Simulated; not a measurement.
DFT, PBE, plane waves, its soft PAW files of 3 December: Cu(111) slab of 6 layers, 1x1, N adatom, atoms displaced (Cu6N), unrelaxed, 7 atoms. Basis and mesh were picked for this test and aren't claimed converged.

```yaml
cell: 2.56, 2.56, 22.04 Å; 90, 90, 60°
distance_to_the_nearest_atom: 2.12 to 2.53 Å
task: single point
k mesh: 10×10×1
hamiltonian.xc: pbe
kind_of_files: paw
scf.occupations.method: fermi_dirac
scf.occupations.width: 0.1 eV
output.forces: true
binding of workers (--pin): off
k-point pools (--kpoint-pools): 1
memory maximum (--max-ram): 8GiB
accuracy: medium (default)
basis.precision: auto (default)
basis.xc_grid: 2 (default)
scf.eigensolver.kind: auto (default)
scf.convergence.dr2_threshold: 1e-07 (default)
scf.lower_state_search: light (default)
k-points after symmetry: 52
bands_at_the_start: 68
electrons: 119
plane waves at Γ: 2479
cutoff (eV): 420
FFT grid: 18×18×150
symmetry_operations: 1
```

Settings of this run: scf.mixing.algorithm = auto, scf.mixing.preconditioner = none; 4 threads.

```tsv
iteration	dr2 (eV)	Hψ
1	1.85e2	13171
2	2.52e4	49425
3	3.01e3	33941
4	1.31e3	11836
5	6.99e2	15854
6	1.10e2	10797
7	1.56e1	7205
8	3.45e1	4543
9	5.90e1	5345
10	2.58e0	5122
11	1.84e0	4185
12	1.44e0	3959
13	2.76e-1	4219
14	1.22e-1	4754
15	1.57e-2	3825
16	8.15e-3	3918
17	2.65e-2	3547
18	2.62e-3	3493
19	9.75e-5	3638
20	4.06e-5	5410
21	2.59e-4	5348
22	1.02e-4	4793
23	1.43e-4	3534
24	1.75e-5	3498
25	4.50e-5	4808
26	9.52e-6	3534
27	3.75e-7	3824
28	9.32e-7	5450
29	6.07e-7	4929
30	2.36e-7	3586
31	7.52e-9	10498
```

It converged after 31 SCF iterations.

### Question
The cycle is slow. Which setting should be changed?

### Answer
This is not unique; one that fits is scf.mixing.preconditioner = auto (default) (15 SCF iterations) or scf.mixing.preconditioner = ldos (15 SCF iterations), all else kept. The other changes of this size gave: scf.mixing.preconditioner = local_kerker (24); scf.mixing.algorithm = broyden (26); scf.mixing.preconditioner = kerker_dos (40); scf.mixing.preconditioner = kerker (46). In that run the program took: scf.mixing.algorithm MSR1, scf.mixing.preconditioner LDOS, scf.eigensolver.kind band_cg, --slots 4. The first change moves the result by: energy under 0.001 meV/atom, forces (largest component) 0.041 meV/Å. Counts are of single runs.

Keys are those of the program.
